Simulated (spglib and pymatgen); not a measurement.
```yaml
crystal:
  lattice:
    - [0.00000, 3.64189, 3.64189]
    - [3.64189, 0.00000, 3.64189]
    - [3.64189, 3.64189, 0.00000]
  atoms:
    - { symbol: Nd, position: [0.75000, 0.75000, 0.75000] }
    - { symbol: In, position: [0.00000, 0.00000, 0.00000] }
    - { symbol: Cu, position: [0.37398, 0.87806, 0.37398] }
    - { symbol: Cu, position: [0.37398, 0.37398, 0.87806] }
    - { symbol: Cu, position: [0.37398, 0.37398, 0.37398] }
    - { symbol: Cu, position: [0.87806, 0.37398, 0.37398] }
```

Problem. Write the same structure as an XYZ file.

Solution. 
```xyz
6
Lattice="0.0000 3.6419 3.6419 3.6419 0.0000 3.6419 3.6419 3.6419 0.0000" Properties=species:S:1:pos:R:3 pbc="T T T"
Nd     5.4628     5.4628     5.4628
In     0.0000     0.0000     0.0000
Cu     4.5598     2.7240     4.5598
Cu     4.5598     4.5598     2.7240
Cu     2.7240     2.7240     2.7240
Cu     2.7240     4.5598     4.5598
```

The structure is the DFT-relaxed one (GGA, GGA+U or r2SCAN) of Materials Project entry mp-1206278. Worked out with spglib and pymatgen to 0.01 Å.
